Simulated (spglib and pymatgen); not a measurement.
# Hf9Mo4As in P6₃/mmc

Space group P6₃/mmc (No. 194); a = b = 8.6584 Å, c = 8.6318 Å, α = β = 90.00°, γ = 120.00°

| atom | site | symmetry | x | y | z |
|---|---|---|---|---|---|
| Hf | 12k | .m. | 0.1957 | 0.3915 | 0.0444 |
| Hf | 6h | mm2 | 0.5407 | 0.0814 | 0.2500 |
| Mo | 2a | -3m. | 0.0000 | 0.0000 | 0.0000 |
| Mo | 6h | mm2 | 0.2199 | 0.1099 | 0.2500 |
| As | 2c | -6m2 | 0.3333 | 0.6667 | 0.2500 |

How many optical modes are there at Γ, of which symmetry, and which show in IR and Raman spectra?

Point group 6/mmm, 28 atoms in the primitive cell, 84 modes. Γ = 4A1g + 3A2g + 5B1g + B2g + 5E1g + 8E2g + A1u + 6A2u + 3B1u + 5B2u + 9E1u + 6E2u. Acoustic: A2u + E1u. IR active: 5A2u + 8E1u. Raman active: 4A1g + 5E1g + 8E2g. Silent: 3A2g + 5B1g + B2g + A1u + 3B1u + 5B2u + 6E2u. (Labels as in phonopy's character tables, standard setting.)

Coordinates from mp-976584 of the Materials Project (computed, not measured). By spglib and pymatgen, symprec 0.01 Å.
